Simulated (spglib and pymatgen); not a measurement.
# PrGeRh in Pnma

Space group Pnma (No. 62); a = 7.2871 Å, b = 4.5211 Å, c = 7.3953 Å, α = β = γ = 90.00°

```
atom  site  symmetry       x       y       z
----  ----  --------  ------  ------  ------
Pr      4c       .m.  0.0206  0.7500  0.1941
Ge      4c       .m.  0.3184  0.2500  0.0880
Rh      4c       .m.  0.1878  0.2500  0.4118
```

Task: What layers does a cut along (100) meet, and what is the surface unit cell?

Result: Surface mesh 4.521 Å × 7.395 Å, angle 90.0°, area 33.44 Å². The stacking repeats (up to a lateral shift) every 7.287 Å. Layers (atoms within 0.1 Å grouped), per mesh:

```tsv
layer	height (Å)	atoms	gap to next (Å)
1	0.02	Ge Rh	0.95
2	0.97	Rh Ge	1.20
3	2.17	Pr	0.30
4	2.47	Pr	1.20
5	3.67	Ge Rh	0.95
6	4.62	Rh Ge	1.20
7	5.81	Pr	0.30
8	6.11	Pr	1.20
```

Coordinates from mp-1095680 of the Materials Project (computed, not measured). (spglib and pymatgen; tolerance 0.01 Å.)
